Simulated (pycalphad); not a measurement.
All values are pycalphad results on the COST 507 light-alloy database (1999) (1 atm), not direct measurements. The database dates from 1999; later assessments differ in places, in temperatures and in the compounds included. Kinetics are ignored, which matters at the lower temperatures.

Molar enthalpy of Al-43.5Cu (at.%) in equilibrium (SER reference):

```json
[
 {"T (K)": "1100", "H (kJ/mol)": "19.16", "phases": "liquid"},
 {"T (K)": "1060", "H (kJ/mol)": "17.94", "phases": "liquid"},
 {"T (K)": "1040", "H (kJ/mol)": "17.34", "phases": "liquid"},
 {"T (K)": "1020", "H (kJ/mol)": "16.10", "phases": "liquid + ALCU_EPSILON"},
 {"T (K)": "980", "H (kJ/mol)": "12.75", "phases": "liquid + ALCU_EPSILON"},
 {"T (K)": "940", "H (kJ/mol)": "9.99", "phases": "liquid + ALCU_EPSILON"},
 {"T (K)": "900", "H (kJ/mol)": "7.58", "phases": "liquid + ALCU_EPSILON"},
 {"T (K)": "860", "H (kJ/mol)": "-2.93", "phases": "ALCU_ETA + ALCU_THETA"},
 {"T (K)": "840", "H (kJ/mol)": "-3.57", "phases": "ALCU_ETA + ALCU_THETA"},
 {"T (K)": "820", "H (kJ/mol)": "-4.20", "phases": "ALCU_ETA + ALCU_THETA"},
 {"T (K)": "780", "H (kJ/mol)": "-5.43", "phases": "ALCU_ETA + ALCU_THETA"},
 {"T (K)": "740", "H (kJ/mol)": "-6.64", "phases": "ALCU_ETA + ALCU_THETA"},
 {"T (K)": "700", "H (kJ/mol)": "-7.81", "phases": "ALCU_ETA + ALCU_THETA"},
 {"T (K)": "660", "H (kJ/mol)": "-8.96", "phases": "ALCU_ETA + ALCU_THETA"},
 {"T (K)": "620", "H (kJ/mol)": "-10.09", "phases": "ALCU_ETA + ALCU_THETA"},
 {"T (K)": "580", "H (kJ/mol)": "-11.20", "phases": "ALCU_ETA + ALCU_THETA"},
 {"T (K)": "540", "H (kJ/mol)": "-12.29", "phases": "ALCU_ETA + ALCU_THETA"},
 {"T (K)": "500", "H (kJ/mol)": "-13.37", "phases": "ALCU_ETA + ALCU_THETA"},
 {"T (K)": "460", "H (kJ/mol)": "-14.43", "phases": "ALCU_ETA + ALCU_THETA"},
 {"T (K)": "420", "H (kJ/mol)": "-15.47", "phases": "ALCU_ETA + ALCU_THETA"}
]
```

Cooling from 1040 K to 860 K, across the freezing range, releases 20.3 kJ/mol, or 473 J/g. The slope is 30 J/(mol K) in the liquid and 32 J/(mol K) just below the solidus, where it includes any heat of precipitation. Liquidus 1029 K, solidus 869 K. Changes were sought between steps of 20 K, so a narrower field can be missed.

Database names, with the compositions (at.%) that they take in these runs: ALCU_EPSILON: Cu 54-56 Al 44-46; ALCU_ETA: Cu 50 Al 49; ALCU_THETA: Al 67 Cu 33.
